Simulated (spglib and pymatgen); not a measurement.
Simulated powder pattern, Cu Kα1, λ = 1.54056 Å (kinematic, ideal powder, no thermal factors, no anomalous dispersion; the 14 strongest lines at most, above 1 %, up to 2θ = 90°):

| 2θ (°) | I/Imax (%) |
|---|---|
| 22.02 | 4.9 |
| 25.17 | 32 |
| 33.68 | 100 |
| 44.34 | 35 |
| 44.91 | 11 |
| 50.04 | 4.3 |
| 51.66 | 5.0 |
| 52.17 | 9.7 |
| 56.81 | 23 |
| 64.95 | 22 |
| 74.78 | 20 |
| 75.60 | 9.6 |
| 81.62 | 5.7 |
| 87.49 | 4.8 |

**Question.** To which candidate does the pattern belong?
A. Yb(SiAg)2, I4/mmm (No. 139), a = b = 4.2778 Å, c = 10.5239 Å, α = β = γ = 90.00°
B. YbCuPb, P6₃/mmc (No. 194), a = b = 4.7162 Å, c = 7.1784 Å, α = β = 90.00°, γ = 120.00°
C. YbCu4Ni, F-43m (No. 216), a = b = c = 6.8945 Å, α = β = γ = 90.00°
D. YbCuSi, P6₃/mmc (No. 194), a = b = 4.0827 Å, c = 8.0671 Å, α = β = 90.00°, γ = 120.00°

**Answer.** D, YbCuSi, P6₃/mmc (No. 194), a = b = 4.0827 Å, c = 8.0671 Å, α = β = 90.00°, γ = 120.00°

Other candidates: YbCuPb, DFT-relaxed, Materials Project mp-1077377; Yb(SiAg)2, DFT-relaxed, Materials Project mp-10668; YbCu4Ni, DFT-relaxed, Materials Project mp-1077341.

The structure is the DFT-relaxed one (GGA, GGA+U or r2SCAN) of Materials Project entry mp-8124. By spglib and pymatgen, symprec 0.01 Å.
